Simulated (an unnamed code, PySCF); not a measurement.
Species: CH$_{2}$BBr$_{2}$, charge 0, multiplicity 2. It need not be the lowest isomer of its formula. 
Structure (B3LYP-D3(BJ)/def2-TZVP (unnamed code) minimum search):
SMILES: [CH2]B(Br)Br
```xyz
6

B     -0.6592     0.0537    -0.0284
C     -2.1597     0.1758    -0.0930
Br     0.4489     1.6274    -0.0820
Br     0.1716    -1.6779     0.1087
H     -2.6566     1.1356    -0.1704
H     -2.8098    -0.6906    -0.0651
```
Charge 0, spin multiplicity 2.

Total electronic energies in hartree. Valence correlation only, unless marked. UHF or UKS for open shells. Spin-orbit coupling is left out. The frozen core is the preceding noble-gas configuration, with the filled d and f shells of earlier blocks. Non-relativistic. Basis-set limits of correlation are two-point, X^-3; Hartree-Fock from the larger set. The bracket is a focal-point correction in the basis named.

| level | program | energy (Eh) |
|---|---|---|
| HF/aug-cc-pVTZ | unnamed code | -5208.70965 |
| HF-D4/def2-TZVPD | PySCF + dftd4 | -5208.63739 |
| RI-HF/cc-pVTZ | unnamed code | -5208.70867 |
| RI-HF/cc-pVQZ | unnamed code | -5208.71829 |
| SVWN5/def2-TZVPD | unnamed code | -5204.77818 |
| r2SCAN-D3(BJ)/def2-TZVPD | unnamed code + dftd3 | -5212.45440 |
| PBE0-D3(BJ)/def2-TZVP | unnamed code + dftd3 | -5211.84503 |
| PBE0/def2-QZVPP | unnamed code | -5211.94876 |
| BHLYP-D3(BJ)/def2-TZVPD | unnamed code + dftd3 | -5212.47670 |
| BHLYP-D4/def2-TZVPD | unnamed code + dftd4 | -5212.47576 |
| BHLYP/def2-TZVPD | unnamed code | -5212.46730 |
| TPSSh-D4/def2-TZVPD | PySCF + dftd4 | -5212.36481 |
| TPSSh/def2-TZVPD | PySCF | -5212.35751 |
| r2SCANh/def2-TZVPD | unnamed code | -5212.44982 |
| HSE06-D3(BJ)/def2-TZVPD | unnamed code + dftd3 | -5211.85011 |
| LC-wPBE-D4/def2-TZVPD | unnamed code + dftd4 | -5211.76302 |
| B2PLYP-D3(BJ)/def2-TZVPD | unnamed code + dftd3 | -5211.62412 |
| PBE-QIDH/def2-TZVPD | unnamed code | -5211.12776 |
| SCS-MP2/6-31G* | unnamed code | -5208.37374 |
| SCS-MP2/aug-cc-pVDZ | unnamed code | -5208.97928 |
| CCSD(T)/6-31G | unnamed code | -5208.07535 |
| CCSD(T)/6-31G* | unnamed code | -5208.43787 |
| RI-MP2/CBS(aug-cc-pVTZ,aug-cc-pVQZ)+[CCSD(T)-MP2]/aug-cc-pVTZ | unnamed code | -5209.4358 |

Totals of different functionals don't rank their quality; only differences between species are comparable.
